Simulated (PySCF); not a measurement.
SMILES N[SiH2][NH][GeH3] (H8GeN2Si), PBE0/def2-SVP optimised geometry.

```
12

Si     0.50    -0.83     0.00
N      2.23    -0.83     0.00
N     -0.08     0.80     0.00
Ge    -1.46     1.54    -0.95
H      0.15    -1.64     1.22
H     -0.18    -1.46    -1.18
H      2.76    -0.44    -0.77
H      2.74    -1.57     0.47
H      0.33     1.41     0.70
H     -1.06     2.97    -1.38
H     -2.76     1.64    -0.12
H     -1.70     0.66    -2.18
```

Density from PBE0/def2-TZVP (PySCF) at that geometry.

Minimum of the electron density along straight lines between bonded atoms, close to the bond critical point (lines longer than 1.1 times the sum of covalent radii, or with two minima, are not listed):

```json
[
 {"bond": "Si1–N2", "length / Å": "1.726", "ρ at the minimum / e bohr⁻³": "0.131", "∇²ρ there / e bohr⁻⁵": "?", "position (fraction from the first atom)": "0.40"},
 {"bond": "Si1–N3", "length / Å": "1.732", "ρ at the minimum / e bohr⁻³": "0.129", "∇²ρ there / e bohr⁻⁵": "0.53", "position (fraction from the first atom)": "0.40"},
 {"bond": "N3–Ge4", "length / Å": "1.837", "ρ at the minimum / e bohr⁻³": "0.137", "∇²ρ there / e bohr⁻⁵": "?", "position (fraction from the first atom)": "0.53"},
 {"bond": "Si1–H5", "length / Å": "1.499", "ρ at the minimum / e bohr⁻³": "0.120", "∇²ρ there / e bohr⁻⁵": "0.14", "position (fraction from the first atom)": "0.49"},
 {"bond": "Si1–H6", "length / Å": "1.500", "ρ at the minimum / e bohr⁻³": "0.120", "∇²ρ there / e bohr⁻⁵": "0.14", "position (fraction from the first atom)": "0.49"},
 {"bond": "N2–H7", "length / Å": "1.013", "ρ at the minimum / e bohr⁻³": "0.332", "∇²ρ there / e bohr⁻⁵": "-1.61", "position (fraction from the first atom)": "0.74"},
 {"bond": "N2–H8", "length / Å": "1.013", "ρ at the minimum / e bohr⁻³": "0.332", "∇²ρ there / e bohr⁻⁵": "-1.61", "position (fraction from the first atom)": "0.74"},
 {"bond": "N3–H9", "length / Å": "1.017", "ρ at the minimum / e bohr⁻³": "0.327", "∇²ρ there / e bohr⁻⁵": "-1.55", "position (fraction from the first atom)": "0.74"},
 {"bond": "Ge4–H10", "length / Å": "1.543", "ρ at the minimum / e bohr⁻³": "0.133", "∇²ρ there / e bohr⁻⁵": "0.06", "position (fraction from the first atom)": "0.59"},
 {"bond": "Ge4–H11", "length / Å": "1.545", "ρ at the minimum / e bohr⁻³": "0.132", "∇²ρ there / e bohr⁻⁵": "0.06", "position (fraction from the first atom)": "0.59"},
 {"bond": "Ge4–H12", "length / Å": "1.537", "ρ at the minimum / e bohr⁻³": "0.134", "∇²ρ there / e bohr⁻⁵": "0.06", "position (fraction from the first atom)": "0.59"}
]
```

What belongs in the gaps?


- Si1–N2, ∇²ρ there / e bohr⁻⁵: 0.57
- N3–Ge4, ∇²ρ there / e bohr⁻⁵: 0.43
